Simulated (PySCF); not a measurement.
Gas-phase reaction: 2 BHCl2 + 2 B ⇌ 4 BCl + H2

Method: PySCF energies plus ideal-gas RRHO corrections (1 bar). † marks an energy on the PBE0/def2-TZVP geometry and frequencies; other levels use their own. MP2 freezes the core. Open shells (unrestricted): B (multiplicity 2); the rest are closed-shell singlets. Spin-orbit splitting is ignored; it lowers the true energy and changes the entropy of B. MP2 isn't extrapolated to the basis-set limit.

```csv
level,"ΔH°(298 K), kJ"
BLYP/def2-TZVP†,(withheld)
MP2/def2-SVP†,142
PBE/def2-SVP,(withheld)
PBE0/def2-QZVP†,137
PBE0/def2-SVP†,157
PBE0/def2-TZVP,(withheld)
r2SCAN/def2-TZVP†,(withheld)
LDA/def2-TZVP†,120
ωB97M-V/def2-TZVP†,77
ωB97X-V/def2-TZVP†,129
```

Problem. What belongs in the gaps?

Solution. 
- BLYP/def2-TZVP†, ΔH°(298 K), kJ: 66
- PBE/def2-SVP, ΔH°(298 K), kJ: 114
- PBE0/def2-TZVP, ΔH°(298 K), kJ: 136
- r2SCAN/def2-TZVP†, ΔH°(298 K), kJ: 138
